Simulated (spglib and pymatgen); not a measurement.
Total pair distribution g(r) of the ideal crystal, all pairs weighted alike, broadened by a Gaussian of σ = 0.08 Å:

```
r (Å) | g(r)
      1.6 |  0.00
      1.7 | # 0.06
      1.8 | ######### 0.83
      1.9 | ############################## 2.74
      2.0 | ########################## 2.38
      2.1 | ###### 0.59
      2.2 | ## 0.20
      2.3 | ######### 0.83
      2.4 | ############## 1.25
      2.5 | ########### 1.01
      2.6 | ############# 1.14
      2.7 | ################ 1.50
      2.8 | ############# 1.18
      2.9 | ############### 1.35
      3.0 | ################ 1.43
      3.1 | ####### 0.68
      3.2 | ## 0.20
      3.3 | ####### 0.66
      3.4 | ################ 1.44
      3.5 | ############# 1.18
      3.6 | ######## 0.72
      3.7 | ######## 0.74
      3.8 | ########### 1.02
      3.9 | ############### 1.38
      4.0 | ############# 1.21
      4.1 | ####### 0.62
      4.2 | ###### 0.52
      4.3 | ######## 0.73
      4.4 | ######### 0.87
      4.5 | ########### 0.97
      4.6 | ############ 1.11
      4.7 | ################ 1.46
      4.8 | #################### 1.79
      4.9 | ################ 1.48
      5.0 | ########### 1.02
      5.1 | ########## 0.88
      5.2 | ########### 1.04
      5.3 | ########### 1.00
      5.4 | ###### 0.52
      5.5 | ##### 0.49
      5.6 | ########### 1.02
      5.7 | ############# 1.22
      5.8 | ############ 1.08
      5.9 | ######### 0.81
      6.0 | ####### 0.65
```

### Question
Which structure gives this pair distribution?
(A) Mn2FeSbO6, R3, hexagonal axes (No. 146), a = b = 5.2494 Å, c = 14.5244 Å, α = β = 90.00°, γ = 120.00°
(B) DyMnFeO5, Pbam (No. 55), a = 7.3481 Å, b = 8.6110 Å, c = 5.7915 Å, α = β = γ = 90.00°
(C) BaDy2MnO5, Pnma (No. 62), a = 12.5166 Å, b = 5.8041 Å, c = 7.2140 Å, α = β = γ = 90.00°

### Answer
B, DyMnFeO5, Pbam (No. 55), a = 7.3481 Å, b = 8.6110 Å, c = 5.7915 Å, α = β = γ = 90.00°

Other candidates: BaDy2MnO5, DFT-relaxed, Materials Project mp-541007; Mn2FeSbO6, DFT-relaxed, Materials Project mp-1221899.

The structure is the DFT-relaxed one (GGA, GGA+U or r2SCAN) of Materials Project entry mp-1212984. Worked out with spglib and pymatgen to 0.01 Å.
